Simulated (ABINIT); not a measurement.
ABINIT 10.0.3, DFT, PBE, plane waves, JTH v2.0 PBE PAW: cubic fluorite HfO2, atoms displaced (Hf8O16), 24 atoms. Basis and mesh were picked for this test and aren't claimed converged.

```json
{
  "cell": "7.18, 7.18, 7.18 Å; 60, 60, 60°",
  "distance_to_the_nearest_atom": "2.12 to 2.20 Å",
  "task": "scf",
  "ecut": "17.5 Ha",
  "pawecutdg": "35 Ha",
  "nband": "112",
  "k mesh (ngkpt)": "1×1×1",
  "shiftk": "0×0×0",
  "nstep": "100",
  "tolvrs": "1e-09",
  "occopt": "1",
  "diemac": "5",
  "prtwf": "0",
  "prtden": "0",
  "paral_kgb": "1",
  "ranks over k-points and spins (np_spkpt)": "1",
  "ranks over bands (npband)": "8",
  "ranks over FFT planes (npfft)": "1",
  "wfoptalg": "114",
  "iscf": "17 (default)",
  "npulayit": "7 (default)",
  "diemix": "0.7 (default)",
  "dielng": "1.07748 (default)",
  "kptopt": "1 (default)",
  "k-points after symmetry": "1",
  "bands": "112",
  "symmetry_operations": "1"
}
```

Machine: one whole node, AMD EPYC (Zen 5), 96 cores on 1 socket, no SMT, 12 L3 cache groups; 94 cores' worth of CPU time may be used.

Times are wall-clock medians of two to five runs, from launch to exit, with nothing else on the machine. Processes are pinned to neighbouring cores unless said otherwise. The build: conda-forge: MPICH, OpenBLAS, FFTW3, no OpenMP, no ScaLAPACK; another build can shift the numbers. Scratch files lie in a memory file system.

All on 8 ranks. The candidates, on 8 cores each, agree within 1.0 meV/atom in energy, 10 meV/Å in forces (largest component), 0.050 GPa in pressure:
A. bandpp = 14, nline = 4 (default)
B. bandpp = 14, nline = 3
C. bandpp = 14, nline = 6
D. bandpp = 2, nline = 4 (default)

Question: Pick the fastest of these ways to run it.

Answer: B (bandpp = 14, nline = 3), 8.6 s. At the other end C takes 1.3× as long.

```json
[
 {"candidate": "B", "wall time": "8.6 s", "repeats": "2 runs within 1 %", "SCF iterations": "14"},
 {"candidate": "A", "wall time": "9.3 s", "repeats": "2 runs within 1 %", "SCF iterations": "14"},
 {"candidate": "D", "wall time": "9.9 s", "repeats": "2 runs within 1 %", "SCF iterations": "17"},
 {"candidate": "C", "wall time": "11 s", "repeats": "2 runs within 1 %", "SCF iterations": "14"}
]
```

From the slowest to the fastest: The largest move is in solving the bands at each k-point (vtowfk): 5.1 s to 2.8 s.
